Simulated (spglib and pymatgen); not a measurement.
Space group I4₁/amd, origin choice 1 (No. 141); a = b = 4.116 Å, c = 26.137 Å, α = β = γ = 90.00°

```
atom  site  symmetry       x       y       z
----  ----  --------  ------  ------  ------
Mg      8e      2mm.  0.0000  0.0000  0.0815
Al      8e      2mm.  0.0000  0.0000  0.2503
Al      8e      2mm.  0.0000  0.0000  0.4195
```

List the strongest reflections for Ag Kα radiation (λ = 0.560885 Å).

Simulated powder pattern, Ag Kα, λ = 0.560885 Å (kinematic, ideal powder, no thermal factors, no anomalous dispersion; the 30 strongest lines at most, above 1 %, up to 2θ = 30°):

```csv
2θ (°),d (Å),I/Imax (%),hkl
13.31,2.420,100,(116)
14.80,2.178,18,(0 0 12)
15.66,2.058,32,(200)
21.61,1.496,25,(2 0 12)
22.22,1.455,11,(220)
24.93,1.299,15,(1 1 18)
25.99,1.247,27,(316)
26.80,1.210,12,(2 2 12)
29.85,1.089,1.9,(0 0 24)
```

The structure is the DFT-relaxed one (GGA, GGA+U or r2SCAN) of Materials Project entry mp-1102064. Analysis: spglib and pymatgen, 0.01 Å.
